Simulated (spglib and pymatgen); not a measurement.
An unreduced description of a crystal follows.

```
Y12Al7Si
1.0
    0.00000    11.73596   -15.20326
    0.00000     0.00000    15.20326
    5.86798    -5.86798    -7.60163
Al Si Y
14 2 24
Direct
  0.60549   0.51781   0.45756
  0.36821   0.13769   0.57800
  0.01049   0.92225   0.86256
  0.36821   0.18609   0.86256
  0.72593   0.40153   0.57800
  0.72593   0.99541   0.57800
  0.01049   0.32837   0.86256
  0.36821   0.77997   0.86256
  0.86821   0.66189   0.22028
  0.36821   0.78053   0.45756
  0.36821   0.54381   0.57800
  0.13093   0.80597   0.98300
  0.36821   0.54325   0.98300
  0.86821   0.16189   0.22028
  0.86821   0.41189   0.22028
  0.86821   0.91189   0.22028
  0.70929   0.17351   0.56136
  0.13315   0.26412   0.62120
  0.36821   0.30934   0.22028
  0.00419   0.36150   0.62120
  0.73223   0.45356   0.34924
  0.60327   0.96930   0.09132
  0.36821   0.01444   0.22028
  0.73223   0.72722   0.34924
  0.36821   0.33243   0.56136
  0.13315   0.99046   0.62120
  0.00419   0.59656   0.09132
  0.36821   0.99135   0.87920
  0.02713   0.15027   0.87920
  0.36821   0.51444   0.22028
  0.36821   0.80934   0.22028
  0.00419   0.87022   0.09132
  0.13315   0.35448   0.34924
  0.73223   0.96228   0.81936
  0.73223   0.68862   0.81936
  0.60327   0.69564   0.09132
  0.13315   0.62814   0.34924
  0.00419   0.63516   0.62120
  0.60327   0.33332   0.81936
  0.60327   0.05966   0.81936
```

**Question.** Find the space group, the conventional cell and the occupied Wyckoff positions.

**Answer.** Tetragonal, point group 4/mmm, Pearson symbol tI80; the primitive cell holds 40 atoms. Sites, in one of the equivalent choices of origin:

Space group I4/mcm (No. 140); a = 11.7360 Å, b = 11.7360 Å, c = 15.2033 Å, α = 90.00°, β = 90.00°, γ = 90.00°

| atom | site | symmetry | x | y | z |
|---|---|---|---|---|---|
| Y | 8g | 2.mm | 0.0000 | 0.5000 | 0.1474 |
| Y | 32m | 1 | 0.0645 | 0.2005 | 0.1368 |
| Y | 8h | m.2m | 0.3295 | 0.1705 | 0.0000 |
| Al | 8h | m.2m | 0.1186 | 0.3814 | 0.0000 |
| Al | 4c | 4/m.. | 0.0000 | 0.0000 | 0.0000 |
| Al | 16l | ..m | 0.3211 | 0.1789 | 0.2031 |
| Si | 4a | 422 | 0.0000 | 0.0000 | 0.2500 |

Structure: Materials Project mp-1207790, relaxed with DFT. By spglib and pymatgen, symprec 0.01 Å.
